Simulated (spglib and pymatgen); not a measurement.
Film: LaSmB12, Fm-3m (No. 225), a = b = c = 8.2643 Å, α = β = γ = 90.00°.

Substrate: GaN, P6₃mc (No. 186), a = b = 3.1889 Å, c = 5.1924 Å, α = β = 90.00°, γ = 120.00°; face (001).

### Question
How well do low-index faces of LaSmB12 match GaN (001)? Give a small common cell within about 3 % in length and 1 % in angle.

### Answer
This is not unique; one that fits is lattice matching after Zur and McGill, cells up to 250 Å², about 3 % in length and 1 % in angle, strain as put on the film; geometry alone, chemistry at the interface ignored.

```tsv
film face	film meshes	substrate meshes	area (Å²)	side 1 (Å)	side 2 (Å)	angle (°)	strain 1 (%)	strain 2 (%)
(001)	none	–	–	–	–	–	–	–
(110)	5	27	237.8	13.90	17.76	74.5	-2.9	+1.3
(111)	4	13	114.5	11.50	11.50	60.0	-1.6	-1.6
(211)	none	–	–	–	–	–	–	–
```

GaN: Coordinates from mp-804 of the Materials Project (computed, not measured).

Structure: Materials Project mp-1222703, relaxed with DFT. (spglib and pymatgen; tolerance 0.01 Å.)
